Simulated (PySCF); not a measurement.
Gas-phase reaction: 3 BH2 + 2 HCl + BCl2 = 4 BH2Cl

Method: PySCF energies plus ideal-gas RRHO corrections (1 bar). † marks an energy on the PBE0/def2-TZVP geometry and frequencies; other levels use their own. CCSD(T) freezes the core. Open shells (unrestricted): BH2 (multiplicity 2), BCl2 (multiplicity 2); the rest are closed-shell singlets. BH2Cl: computed as isolated molecules; such fragments, hydroxides, amides, oligomers or adducts are transient or little studied in the gas. CCSD(T) isn't extrapolated to the basis-set limit.

CCSD(T)/def2-SVP† gives ΔH°(298 K) = -1070 kJ.

What do ωB97M-V/def2-TZVP†, CCSD(T)/def2-TZVPP†, PBE0/def2-TZVP give?

ωB97M-V/def2-TZVP†: -1103 kJ; CCSD(T)/def2-TZVPP†: -1057 kJ; PBE0/def2-TZVP: -1052 kJ. For scale, ΔH°(298 K) is -1070 kJ at this level, -1103 kJ at ωB97M-V/def2-TZVP†, and runs from -1280 to -870 kJ over the 20 levels computed.
